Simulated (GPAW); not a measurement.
Consider Ti3Ag (P4/mmm).

```
Ag Ti
1.0
     4.18700    0.00000    0.00000
     0.00000    4.18700    0.00000
     0.00000    0.00000    3.95000
Ag Ti
1 3
Direct
  0.00000 0.00000 0.00000
  0.50000 0.50000 0.00000
  0.50000 0.00000 0.50000
  0.00000 0.50000 0.50000
```

Absorber: atom 2, with 8 Ti at 2.88 Å and 4 Ag at 2.96 Å (distorted cuboctahedral, site symmetry 4/mmm). Method: GPAW, revPBE, excited-electron core hole (neutral cell), 16-atom cell with 7.1 Å between holes, 5×5×5 k points, dipole transitions, Gaussian full width 0.94 eV up to 4 eV, rising linearly to 3.5 eV at 25 eV.

**Question.** What does the Ti K edge look like?

Main maxima up to 30 eV above the zero (height): 0.6 eV (0.89), 2.8 eV (0.78), 4.9 eV (0.64), 12.4 eV (1.61), 18.2 eV (1.28) and 23.5 eV (0.90). A K edge sees empty p states. The weak features of the first eV are p character mixed into the empty d bands; the main 4p edge lies above them. The total-energy difference is 4983.57 eV. One term is added: -22.82 eV, since the hole is spin-paired here and a spin-polarised one costs that much less in the free atom (computed apart). The photon energy is then 4960.76 eV. The tabulated edge of the element is 4966 eV. The functional leaves an error of a few eV in such absolute values.

The Ti K spectrum (energy from the lowest empty level; intensity scaled to a mean of 1 over the first 20 eV; polarised curves are means over the symmetry-equivalent atoms):

| E (eV) | isotropic | ε ⊥ c | ε ∥ c |
| --- | --- | --- | --- |
| -2.0 | 0.00 | 0.00 | 0.00 |
| -1.4 | 0.00 | 0.00 | 0.00 |
| -0.8 | 0.03 | 0.02 | 0.05 |
| -0.2 | 0.36 | 0.26 | 0.56 |
| 0.4 | 0.85 | 0.74 | 1.06 |
| 1.0 | 0.78 | 0.73 | 0.89 |
| 1.6 | 0.54 | 0.48 | 0.67 |
| 2.2 | 0.61 | 0.54 | 0.75 |
| 2.8 | 0.78 | 0.68 | 0.98 |
| 3.4 | 0.52 | 0.47 | 0.64 |
| 4.0 | 0.41 | 0.48 | 0.28 |
| 4.6 | 0.62 | 0.71 | 0.43 |
| 5.2 | 0.63 | 0.69 | 0.51 |
| 5.8 | 0.55 | 0.59 | 0.46 |
| 6.4 | 0.47 | 0.49 | 0.44 |
| 7.0 | 0.55 | 0.57 | 0.50 |
| 7.6 | 0.71 | 0.70 | 0.72 |
| 8.2 | 0.89 | 0.88 | 0.90 |
| 8.8 | 1.03 | 1.07 | 0.96 |
| 9.4 | 1.09 | 1.13 | 1.00 |
| 10.0 | 1.20 | 1.24 | 1.10 |
| 10.6 | 1.34 | 1.39 | 1.23 |
| 11.2 | 1.46 | 1.51 | 1.35 |
| 11.8 | 1.56 | 1.62 | 1.43 |
| 12.4 | 1.61 | 1.67 | 1.48 |
| 13.0 | 1.56 | 1.61 | 1.48 |
| 13.6 | 1.44 | 1.46 | 1.41 |
| 14.2 | 1.31 | 1.32 | 1.30 |
| 14.8 | 1.18 | 1.19 | 1.17 |
| 15.4 | 1.09 | 1.10 | 1.05 |
| 16.0 | 1.07 | 1.11 | 0.98 |
| 16.6 | 1.13 | 1.19 | 0.99 |
| 17.2 | 1.21 | 1.27 | 1.08 |
| 17.8 | 1.27 | 1.30 | 1.20 |
| 18.4 | 1.28 | 1.26 | 1.31 |
| 19.0 | 1.22 | 1.15 | 1.34 |
| 19.6 | 1.10 | 1.01 | 1.29 |
| 20.2 | 0.98 | 0.88 | 1.17 |
| 20.8 | 0.88 | 0.81 | 1.03 |
| 21.4 | 0.84 | 0.79 | 0.94 |
| 22.0 | 0.85 | 0.82 | 0.90 |
| 22.6 | 0.88 | 0.86 | 0.91 |
| 23.2 | 0.90 | 0.88 | 0.93 |
| 23.8 | 0.90 | 0.88 | 0.93 |
| 24.4 | 0.88 | 0.87 | 0.91 |
| 25.0 | 0.86 | 0.86 | 0.88 |
| 25.6 | 0.86 | 0.85 | 0.86 |
| 26.2 | 0.86 | 0.86 | 0.86 |
| 26.8 | 0.86 | 0.86 | 0.86 |
| 27.4 | 0.86 | 0.86 | 0.86 |
| 28.0 | 0.85 | 0.85 | 0.85 |
| 28.6 | 0.84 | 0.84 | 0.84 |
| 29.2 | 0.83 | 0.83 | 0.82 |
| 29.8 | 0.83 | 0.83 | 0.82 |
| 30.4 | 0.84 | 0.85 | 0.82 |
| 31.0 | 0.87 | 0.88 | 0.83 |
| 31.6 | 0.90 | 0.93 | 0.85 |

Quadrupole 1s→3d transitions, which feed the pre-edge, are not in the dipole spectrum. The crystal has 2 inequivalent Ti sites and not all are shown here, while a measurement adds them all. Lifetime broadening is put in by hand, and intensities beyond about 20 eV depend on it and on the partial waves. The structure is a published determination, not relaxed.

Wall times in the study that this comes from, which may hold more runs than are used here (GPAW, revPBE, Ti3Ag, cutoff 430 eV), all on 4 MPI ranks of Arm Neoverse V2, shared host:

| run | atoms | k-mesh | spectrum's k-mesh | empty bands | core hole | wall time |
| --- | --- | --- | --- | --- | --- | --- |
| SCF | 4 | 6×6×6 | – | – | – | 14 s |
| core-level spectrum | 16 | 4×4×4 | 5×5×5 | 227 | XCH | 12 min |

[Banner, clock and machine lines of the logs are left out without a mark of their own.]

[Logs are printed without paths, hosts, clocks, repeated set-up lines and the standing remarks that a program may print on its own settings, such as how far it seeks lower states.]

[Hosts, paths, dates, database ids (printed as entryN), source tags and the programs' standing remarks are cut or masked in the printed files.]

[Lists of maxima count a maximum above −3 eV only where it reaches 4 % of the highest in the window and stands out from its surroundings by 2 % of it (1.5 % where it reaches 55 %); shoulders and weaker maxima are passed over, and of the rest the first, up to two pre-edge ones and the few strongest are named.]
